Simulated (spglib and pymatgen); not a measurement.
Simulated powder pattern, Cu Kα, λ = 1.54184 Å (kinematic, ideal powder, no thermal factors, no anomalous dispersion; the 14 strongest lines at most, above 1 %, up to 2θ = 90°):

```csv
2θ (°),I/Imax (%)
16.21,28
29.75,70
32.37,100
34.06,86
42.57,58
46.72,56
54.47,44
61.78,18
65.04,40
70.06,11
72.46,18
80.88,11
84.26,13
86.91,12
```

### Question
Pick the candidate that matches the pattern.
A) Al2ZnSe4, I-4 (No. 82), a = b = 5.5659 Å, c = 10.9134 Å, α = β = γ = 90.00°
B) La(AlZn)2, I4/mmm (No. 139), a = b = 4.2473 Å, c = 10.9337 Å, α = β = γ = 90.00°
C) LaAlZn, C2/m (No. 12), a = 10.7310 Å, b = 4.6648 Å, c = 7.6744 Å, α = γ = 90.00°, β = 133.95°
D) Al2ZnS4, Fd-3m, origin choice 1 (No. 227), a = b = c = 10.0086 Å, α = β = γ = 90.00°

### Answer
B, La(AlZn)2, I4/mmm (No. 139), a = b = 4.2473 Å, c = 10.9337 Å, α = β = γ = 90.00°

Other candidates: LaAlZn, DFT-relaxed, Materials Project mp-1222935; Al2ZnSe4, DFT-relaxed, Materials Project mp-7907; Al2ZnS4, DFT-relaxed, Materials Project mp-4842.

Structure: Materials Project mp-569713, relaxed with DFT. (spglib and pymatgen; tolerance 0.01 Å.)
